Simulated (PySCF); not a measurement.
Gas-phase reaction: 3 C₄H₁₀ (isobutane) + 3 CO = 3 O + 5 C₃H₆ (cyclic)

Method: PySCF energies (xtb for GFN2) plus ideal-gas RRHO corrections (1 bar). The comparison is the NASA 1993 polynomial table, which mixes measured and estimated data. † marks an energy on the PBE0/def2-TZVP geometry and frequencies; other levels use their own. 6-31G* has spherical d functions here. Open shells (unrestricted): O (multiplicity 3, electronic degeneracy 9); the rest are closed-shell singlets. GFN2 has no spin-polarisation term. Spin-orbit splitting is ignored; it lowers the true energy and changes the entropy of O. B3LYP is the form with VWN-RPA correlation. The harmonic model lacks anharmonicity and excited electronic states, which grow with temperature; levels with a mode under 35 cm⁻¹ are left out. Internal rotation in C₄H₁₀ (isobutane) is treated as a harmonic vibration of one conformer, which makes the entropy rough.

| level | ΔH°(298 K), kJ | minus table | ΔG°(600 K), kJ |
|---|---|---|---|
| table | 1750.6 | - | 1638.4 |
| B3LYP/6-31G* | 1680.0 | -70.6 | 1562.3 |
| GFN2-xTB | 2148.0 | 397.4 | 2035.6 |
| M06-2X/def2-TZVP† | 1672.8 | -77.8 | 1556.0 |
| PBE0/def2-SVP† | 1589.8 | -160.8 | 1473.0 |
| PBE0/def2-TZVP | 1590.2 | -160.4 | 1473.3 |
| ωB97X-V/def2-TZVP† | 1690.8 | -59.8 | 1574.0 |
